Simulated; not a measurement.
# 1T-NiSeTe monolayer in a perpendicular field, part 2 of 2

Aim: how the 1T-NiSeTe monolayer screens a field along its normal, and what the field does to its bands. A positive field points along +c.

Plane-wave DFT, PBE-D3(BJ), built-in PAW (set soft_1); PAW set soft_1.

So far. Step 2 (Relaxation): The lattice constant a goes from 3.665 to 3.593 Å.

## Step 3: Atoms held, field 0

A sawtooth potential applies the field, turning back in the middle of the vacuum. With the dipole correction the typed value is the field outside the slab. The induced dipole is small, so the SCF threshold is tight.

The cell differs from the one that the last finished run ended in (c 35.751 → 20.676 Å).

The input, input.yaml:

```yaml
crystal:
  lattice:
    - [3.5929818427, 0.0, 0.0]
    - [-1.7964909213, 3.1116135511, 0.0]
    - [0.0, 0.0, 20.6760908773]
  atoms:
    - { symbol: Te, position: [0.6666666667, 0.3333333333, 0.4352853764] }
    - { symbol: Ni, position: [0.0, 0.0, 0.5055414259] }
    - { symbol: Se, position: [0.3333333333, 0.6666666667, 0.5647146236] }
kpoints:
  mp_grid: { grid: [18, 18, 1] }
  band_path:
    path: [[0, 0, 0], [0.5, 0, 0], [0.33333333, 0.33333333, 0], [0, 0, 0]]
    npoints: 16
hamiltonian:
  xc: pbe
  dispersion: d3bj
  pseudopotentials: { kind: paw, paw: { folder: soft_1 } }
scf:
  occupations: { method: fermi_dirac, width: 0.02585 }
  convergence: { dr2_threshold: 1.0e-10 }
efield:
  axis: 3
  dipole_correction: true
  ramp_position: 0.97
  ramp_width: 0.06
  amplitude: 0
output:
  dos: { projected: true, e_range: [-6, 5] }
  write_potential: true
  write_density: true
  volumetric_format: npy
  elf: true
```

Run with:

```sh
$ dft run input.yaml --threads 2 --pin off --max-ram 3072MiB --backend cpu --events-out ev --progress --plain --runs-dir out
```

Numbers of over 12 decimals in the logs are rounded to 6 here.

The program printed:

```text
[...]
Crystal: 3 atoms, lattice volume = 231.158 Å³
Basis set: ecut = 420 eV, 4425 PW (Γ)
Bands: 30, of which v1, the nominal top of the filled ones, is band 25 counted from 1 (24 counted from 0)
Symmetry: 6 space group operations
[...]
k-points: 37 of 324 (time reversal used)
[...]
SCF iter   1: F=—  HF=-18291.960085 eV  |F-HF|=—  |Δ(HF+E_count)|=         —  Δρ=6.99e-2  dr2=1.53e1  ethr=3.10e-3  p=0.000 e·Å  D=5.23e-7 V/Å  ΔV_dip=-0.00 eV  dr2_dipole=6.07e-1  V_vac-E_F(+/−)=6.09/6.09 eV  ⟨swp⟩=11.1  Hψ=6229  notcnv=0
efield: sawtooth ramp at fractional position 0.9700 (set: `efield.ramp_position`, or a place that a band, a saddle search or an elastic batch's reference lends), width 0.0600; the density the first Hamiltonian is built on has a dipole p = 0.000 e·Å; the dipole correction subtracts the counter field D = 5.23e-7 V/Å, which shifts the + side's vacuum level by -0.00 eV against the − side's; the planar-averaged density in the ramp window peaks in size at 1.1e-5 e/Å³
[...]
SCF iter   2: F=—  HF=-18290.406457 eV  |F-HF|=—  |Δ(HF+E_count)|=    1.55e0  Δρ=3.74e-2  dr2=1.99e0  ethr=3.10e-3  p=-0.014 e·Å  D=-1.06e-2 V/Å  ΔV_dip=0.22 eV  dr2_dipole=7.41e-2  V_vac-E_F(+/−)=5.29/5.07 eV  ⟨swp⟩=3.8  Hψ=2673  notcnv=0  defer=11
[...]
SCF iter  14: F=-18290.268689 eV  HF=-18290.268689 eV  |F-HF|=7.64e-11  |Δ(HF+E_count)|=  5.35e-10  Δρ=1.04e-7  dr2=2.02e-11  ethr=1.00e-12  p=-0.049 e·Å  D=-3.84e-2 V/Å  ΔV_dip=0.79 eV  dr2_dipole=7.30e-13  V_vac-E_F(+/−)=5.16/4.36 eV  ⟨swp⟩=5.8  Hψ=4359  notcnv=0
SCF 1 converged in 14 iterations: F = -18290.268689 eV  dr2 = 2.02e-11
[...]
NSCF: frozen V_eff on 49 k-points
efield: sawtooth ramp at fractional position 0.9700 (kept from the solve that this one continues, or follows in the run), width 0.0600; the density the first Hamiltonian is built on has a dipole p = -0.049 e·Å; the dipole correction subtracts the counter field D = -3.84e-2 V/Å, which shifts the + side's vacuum level by +0.79 eV against the − side's; the planar-averaged density in the ramp window peaks in size at 1.3e-5 e/Å³
[...]
SCF converged after 14 iterations
Free energy (F): -18290.268689 eV
[...]
Internal energy: -18290.263808 eV  (E = F + TS)
E sigma→0 (E₀):  -18290.266249 eV
Entropy (-TS):   -0.004880 eV (-1.627 meV/atom)
Fermi energy:    -0.358940 eV
Dipole field:    D = -0.038412 V/Å  (p = -0.049070 e·Å, saw-weighted, corrected)
Work function:   Φ+ = 5.1572 eV   Φ− = 4.3630 eV
Levels:          The Fermi level and band energies are counted from a zero that moves with the ramp; work functions are not
[...]
--- Band table (eV; the first three rows and the last of 37) ---
  k-point 0: bands = [... 21 lower, -2.2995, -1.2014, 0.0061, 0.0061, 1.5650, 1.5650, 3.3368, 4.3240, ... 1 higher]
  k-point 1: bands = [... 21 lower, -2.3016, -1.1665, -0.2097, -0.0585, 1.3110, 1.5308, 3.4048, 4.3785, ... 1 higher]
  k-point 2: bands = [... 21 lower, -2.3290, -1.1035, -0.6745, -0.2432, 0.7386, 1.4464, 3.5749, 4.5134, ... 1 higher]
  k-point 36: bands = [... 21 lower, -3.3123, -2.5419, -2.0763, -1.9147, -0.3683, 0.3896, 4.4902, 6.0467, ... 1 higher]
```

Wall time 30 s (2 threads of Arm Neoverse V1, shared host); peak memory 0.61 GiB.

Reading the cycles: dr2 is the Hartree energy of the density residual (eV), the measure of convergence; HF is the Harris–Foulkes estimate of the energy, which meets the free energy F at convergence.

Numbers from this step:

```
energy at zero smearing        : -18290.2662 eV
work function, upper face      : 5.157 eV
work function, lower face      : 4.363 eV
dipole along the normal        : -0.04907 e·Å
step between the vacuum levels : 0.7942 eV
```

Running mean over a fixed 2.7 Å (it still follows the layers) of the planar mean; the ramp of the sawtooth is left out. Electron's electrostatic potential energy less the Fermi level against z:

```tsv
z (Å)	electron's electrostatic potential energy less the Fermi level (eV)
2.87	4.36
3.30	4.36
3.73	4.36
4.02	4.36
4.45	4.36
4.88	4.36
5.31	4.35
5.74	4.31
6.03	4.25
6.46	4.02
6.89	3.24
7.32	1.55
7.75	-0.202
8.18	-2.09
8.47	-3.35
8.90	-4.82
9.33	-5.80
9.76	-6.33
10.19	-5.91
10.48	-5.46
10.91	-4.57
11.34	-3.26
11.77	-1.90
12.20	-0.440
12.49	0.770
12.92	2.26
13.35	3.44
13.78	4.50
14.21	4.97
14.65	5.10
14.93	5.13
15.36	5.15
15.79	5.15
16.23	5.16
16.66	5.16
16.94	5.16
17.37	5.16
17.80	5.16
```

The density of states has structure finer than the step of the table below, so its rows give means over 0.2 eV, whole bins alone (the curve runs from -6 to 1.99 eV). Peaks (eV: height): -4.79: 14.8, -3.68: 10.3, -3.57: 13.7, -3.49: 9.80, -2.14: 13.9, -2.09: 19.4, 0.97: 9.28.

Table of density of states by energy, zero at the Fermi level; means over each step:

```tsv
energy (eV)	density of states (states/eV a cell)
-5.8	1.12
-5.6	1.48
-5.4	0.841
-5.2	0.752
-5.0	2.12
-4.8	7.06
-4.6	2.29
-4.4	2.44
-4.2	1.28
-4.0	1.19
-3.8	3.71
-3.6	7.98
-3.4	3.57
-3.2	1.48
-3.0	3.31
-2.8	2.79
-2.6	4.49
-2.4	3.39
-2.2	7.01
-2.0	6.55
-1.8	4.76
-1.6	3.18
-1.4	3.99
-1.2	2.51
-1.0	1.93
-0.8	2.18
-0.6	1.60
-0.4	1.67
-0.2	0.632
0.0	1.75
0.2	1.88
0.4	2.92
0.6	1.96
0.8	2.87
1.0	4.13
1.2	1.83
1.4	1.98
1.6	0.967
1.8	0.601
```

Projected DOS per atom over height of the atomic layer and energy from the Fermi level. Layers: Te Ni Se from below.

Ten even steps from '_' (0.1 states/eV) to '@' (5.3 states/eV), each cell a mean:
```
______
..____
::....
......
......
____..
____..
..__..
__....
..--..
..++..
..@@__
..++__
__--__
__..__
..%%--
______
......
--..--
______
______
______
```
Columns: height of the atomic layer (Å) from 9 to 11.7 (not evenly spaced); rows upwards: energy from the Fermi level (eV) from -5.96 to 1.96.

Electronic bands along the path, in eV, zero at the Fermi level:

```tsv
point	band 22	band 23	band 24	band 25	band 26	band 27	band 28	band 29
Γ	-1.94	-0.84	0.37	0.37	1.92	1.92	3.70	4.68
halfway	-2.18	-1.44	-0.79	-0.67	0.24	1.57	4.56	4.89
M	-2.22	-2.02	-1.98	-1.86	0.85	1.40	3.61	5.47
halfway	-2.54	-2.13	-1.85	-1.50	0.33	0.89	4.56	6.58
K	-2.95	-2.18	-1.72	-1.56	-0.01	0.75	4.85	6.41
halfway	-2.15	-1.54	-1.44	-0.53	0.39	0.84	4.88	5.64
Γ	-1.94	-0.84	0.37	0.37	1.92	1.92	3.70	4.68
```

Valence density in the ca plane at fractional y = 0.000, with atoms of Ni within 0.2 Å of it. It is the smooth field of the valence electrons, not physical close to the nuclei.

Ten steps, logarithmic in the rise over the least value, from '0' (0 e/Å³) to '9' (39 e/Å³), each cell a mean:
```
00000000000000000025884100000000000000000000
00000000000000000112332100000000000000000000
00000000000000001111111110000000000000000000
00000000000000011111001111000000000000000000
00000000000000011111001111000000000000000000
00000000000000011111111111000000000000000000
00000000000000000111221100000000000000000000
00000000000000000014663100000000000000000000
00000000000000000026995200000000000000000000
```
Columns run along c (16.0 Å, from fractional 0.15 to 0.92 of the cell), rows up along a (3.6 Å). Atoms in or near the plane, at fractional coordinates: Ni at (0.51, 0.00).

ELF in the ca plane at fractional y = 0.000, with atoms of Ni within 0.2 Å of it. It is the smooth field of the valence electrons, not physical close to the nuclei.

Ten even steps from '0' (0.00) to '9' (0.96), each cell a mean:
```
00000000000000000001212585211000000000000000
00000000000000000123432221133210000000000000
00000000000000013455554212455542100000000000
00000000000000135665554323667764210000000000
00000000000000135775544324667765210000000000
00000000000000124665555323566653100000000000
00000000000000001344543111344321000000000000
00000000000000000012321353122100000000000000
00000000000000000001112797211000000000000000
```
Columns run along c (16.0 Å, from fractional 0.08 to 0.86 of the cell), rows up along a (3.6 Å). Atoms in or near the plane, at fractional coordinates: Ni at (0.51, 0.00).

Electrostatic potential energy in the ca plane at fractional y = 0.000, with atoms of Ni within 0.2 Å of it. With pseudopotentials it is smooth inside the atoms' cores, unlike the true potential.

Ten even steps from '0' (-16 eV) to '9' (5 eV), each cell a mean:
```
99999999999999998730540489999999999999999999
99999999999999887751002689999999999999999999
99999999999998865566667778899999999999999999
99999999999998752257887556899999999999999999
99999999999998741147887546799999999999999999
99999999999998754457777667899999999999999999
99999999999999877664225788999999999999999999
99999999999999988740100589999999999999999999
99999999999999998721990389999999999999999999
```
Columns run along c (16.0 Å, from fractional 0.15 to 0.92 of the cell; values clipped at the 3rd and 97th percentile), rows up along a (3.6 Å). Atoms in or near the plane, at fractional coordinates: Ni at (0.51, 0.00).

The work function of the upper face is 5.16 eV.

## Step 4: Atoms held, field 0.1 V/Å

input.yaml: that of step 3 with these lines changed.

```diff
@@ -24,7 +24,6 @@
   dipole_correction: true
-  ramp_position: 0.97
-  ramp_width: 0.06
-  amplitude: 0
+  ramp_position: 0.9468
+  ramp_width: 0.0977
+  amplitude: 0.1
 output:
-  dos: { projected: true, e_range: [-6, 5] }
   write_potential: true
@@ -32,2 +31 @@
   volumetric_format: npy
-  elf: true
```

The program printed:

```text
[...]
Crystal: 3 atoms, lattice volume = 231.158 Å³
Basis set: ecut = 420 eV, 4425 PW (Γ)
Bands: 30, of which v1, the nominal top of the filled ones, is band 25 counted from 1 (24 counted from 0)
Symmetry: 6 space group operations
[...]
k-points: 37 of 324 (time reversal used)
[...]
k-point 0: bands = [... 21 lower, -2.3067, -1.1954, 0.0069, 0.0069, 1.5627, 1.5627, 3.1413, 4.1736, ... 1 higher]
  k-point 1: bands = [... 21 lower, -2.3083, -1.1616, -0.2087, -0.0577, 1.3088, 1.5285, 3.2023, 4.2589, ... 1 higher]
  k-point 2: bands = [... 21 lower, -2.3341, -1.1030, -0.6714, -0.2428, 0.7370, 1.4444, 3.3622, 4.4508, ... 1 higher]
  k-point 36: bands = [... 21 lower, -3.3093, -2.5421, -2.0786, -1.9144, -0.3687, 0.3881, 4.4756, 6.0120, ... 1 higher]
[key lines of the parts left out:]
SCF converged after 14 iterations
Free energy (F): -18290.265435 eV
Fermi energy:    -0.359346 eV
Dipole field:    D = -0.012528 V/Å  (p = -0.016004 e·Å, saw-weighted, corrected)
```

The job ended after 30 s (2 threads; peak memory 0.58 GiB; 57 s of CPU time).

The dipole is -0.0160 e·Å, 0.0331 e·Å from its value without field.

## Step 5: Single point, field -0.1 V/Å

input.yaml: that of step 4 with these lines changed.

```diff
@@ -26,3 +26,3 @@
   ramp_width: 0.0977
-  amplitude: 0.1
+  amplitude: -0.1
 output:
```

The program printed:

```text
[...]
Crystal: 3 atoms, lattice volume = 231.158 Å³
Basis set: ecut = 420 eV, 4425 PW (Γ)
Bands: 30, of which v1, the nominal top of the filled ones, is band 25 counted from 1 (24 counted from 0)
Symmetry: 6 space group operations
[...]
k-points: 37 of 324 (time reversal used)
[...]
k-point 0: bands = [... 21 lower, -2.2868, -1.2019, 0.0108, 0.0108, 1.5729, 1.5729, 3.4920, 4.1282, ... 1 higher]
  k-point 1: bands = [... 21 lower, -2.2895, -1.1661, -0.2052, -0.0537, 1.3186, 1.5385, 3.5682, 4.1726, ... 1 higher]
  k-point 2: bands = [... 21 lower, -2.3185, -1.0986, -0.6720, -0.2382, 0.7458, 1.4539, 3.7520, 4.2969, ... 1 higher]
  k-point 36: bands = [... 21 lower, -3.3099, -2.5362, -2.0684, -1.9095, -0.3623, 0.3967, 4.5095, 6.0843, ... 1 higher]
[key lines of the parts left out:]
SCF converged after 14 iterations
Free energy (F): -18290.275247 eV
Fermi energy:    -0.353013 eV
Dipole field:    D = -0.064269 V/Å  (p = -0.082101 e·Å, saw-weighted, corrected)
```

It took 27 s on 2 threads; peak memory 0.58 GiB; 53 s of CPU time.

The dipole is -0.0821 e·Å, -0.0330 e·Å from its value without field.

## Step 6: Response, atoms held

This step: plane-wave DFT, PBE-D3(BJ), built-in PAW (set soft_1); response to a field along the normal, atoms held; PAW set soft_1.

The dipoles give the slope, and the difference of two potentials shows where the field is screened.

Numbers from this step:

| Property | Result |
| --- | --- |
| equivalent conductor thickness p/(ε₀AE) | 5.349 Å |
| distance between the outer atoms | 2.676 Å |

Table of dipole of the cell by applied field:

```tsv
applied field (V/Å)	dipole of the cell (e·Å)
-0.1000	-0.0821
0.0000	-0.0491
0.1000	-0.0160
```

Local field over the applied field, running mean. From the potentials at -0.1 and 0.1 V/Å; running mean over 2.5 Å. The local field over applied field by z:

```tsv
z (Å)	local field over applied field
4.02	0.998
4.31	0.996
4.74	0.991
5.03	0.986
5.46	0.969
5.74	0.949
6.03	0.917
6.46	0.840
6.75	0.766
7.04	0.676
7.47	0.529
7.75	0.429
8.18	0.284
8.47	0.198
8.76	0.126
9.19	0.0535
9.48	0.0284
9.76	0.0142
10.19	0.00557
10.48	0.00872
10.91	0.0267
11.20	0.0515
11.49	0.0929
11.92	0.191
12.20	0.276
12.49	0.372
12.92	0.523
13.21	0.623
13.64	0.764
13.93	0.841
14.21	0.899
14.65	0.952
14.93	0.972
15.22	0.983
15.65	0.993
15.94	0.996
16.37	0.998
16.66	0.999
```

Electrons, planar mean, per unit field. Table of induced electron density by z:

```tsv
z (Å)	induced electron density (e/Å³ per V/Å)
4.5	2.6e-5
5.0	6.7e-5
5.5	1.7e-4
6.0	4.1e-4
6.5	9.2e-4
7.0	0.00191
7.5	0.00313
8.0	0.00282
8.5	8.3e-4
9.0	6.2e-4
9.5	2.8e-4
10.0	-1.3e-4
10.5	-1.7e-4
11.0	-1.7e-4
11.5	-5.3e-4
12.0	-0.00109
12.5	-0.00312
13.0	-0.00310
13.5	-0.00171
14.0	-7.6e-4
14.5	-3.1e-4
15.0	-1.2e-4
15.5	-4.5e-5
16.0	-1.6e-5
16.5	-5.6e-6
```

By hand: between -0.1 and 0.1 V/Å the dipole changes by 0.06610 e·Å, a slope of 0.3305 e·Å²/V. A perfect conductor of thickness t has p = ε₀AEt, so t = 180.95 × 0.3305 / 11.180 = 5.35 Å (e/ε₀ = 180.95 V·Å, A in Å²).

The induced dipole is that of a conductor 5.35 Å thick.

## Step 7: What came out

* gap without field: none
* work function, upper face: 5.16 eV
* step between the vacuum levels: 0.794 eV
* equivalent conductor thickness, atoms held: 5.35 Å

What this shows: The induced dipole equals that of a perfect conductor 5.35 Å thick, while the outer atoms lie 2.68 Å apart. The two faces differ: the vacuum level above lies 0.79 eV higher than the one below. There is no gap over 0.03 eV, with or without the field. The main runs have no spin polarisation; a magnetic state could lie lower and would change these results. Spin-orbit coupling is left out, which matters for the bands of elements this heavy.

[Logs are printed without paths, hosts, clocks, repeated set-up lines and the standing remarks that a program may print on its own settings, such as how far it seeks lower states.]

[Hosts, paths, dates, database ids (printed as entryN), source tags and the programs' standing remarks are cut or masked in the printed files.]

[Maps of the electrostatic potential energy from the program leave out the sawtooth potential of an applied field or a dipole correction, so their vacuum need not be flat; planar profiles and work functions include it.]

[The density of states shown here was stored with 400 of the rows of the run's finer table, so its peaks can read low, often by over a quarter, or be missed, and its means over a window can be off by a tenth or more.]
